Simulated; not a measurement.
The slab is Si(111) 1x1 surface, 6 top atoms, 3 bilayers, bottom bilayer H-capped and fixed, every top atom capped by Cl; cell 11.5 x 6.6 Å; one cap replaced by H; about 7 Å thick over the host's atoms, 18 atoms held. These are PBE-D3(BJ) (plane waves to 420 eV, PAW) values and carry that method's errors. Sampling: 1x2x1 k points. Some slab states were started with spin and the others were run without it. Slab thickness, cell and mesh are as stated and are not converged limits. All energies are electronic energies at 0 K, without vibrations.

Step: two adsorbed atoms pair up and leave as HCl (to a Si site 3.8 Å from the first). Start, atoms near the reaction:

```
atom    x (Å)  y (Å)   z (Å)
------  -----  -----  ------
Si(1)   1.917  3.339   9.550
Si(2)   1.917  1.137   8.745
Si(3)   0.013  4.437   8.749
Si(16)  5.743  3.341   9.506
Si(17)  5.750  1.122   8.747
Si(18)  3.821  4.437   8.749
Cl(30)  5.699  3.345  11.582
Si(34)  7.668  4.442   8.752
H(47)   1.917  3.346  11.046
```

An image on its path:

```
atom    x (Å)  y (Å)   z (Å)
------  -----  -----  ------
Si(1)   2.053  3.355   9.669
Si(2)   1.941  1.182   8.778
Si(3)   0.096  4.436   8.871
Si(16)  5.734  3.363   9.510
Si(17)  5.760  1.139   8.752
Si(18)  3.848  4.458   8.679
Cl(30)  5.438  3.355  11.574
Si(34)  7.692  4.453   8.790
H(47)   2.536  3.370  11.104
```

Which atoms feel the largest forces, and does the image come before the top or after it?


```csv
atom,Fx,Fy,Fz (eV/Å)
H(47),-0.56,-0.02,-0.15
Cl(30),0.22,0.00,-0.10
Si(1),-0.02,0.01,-0.20
```
The image lies before the top, +0.20 eV over the start.
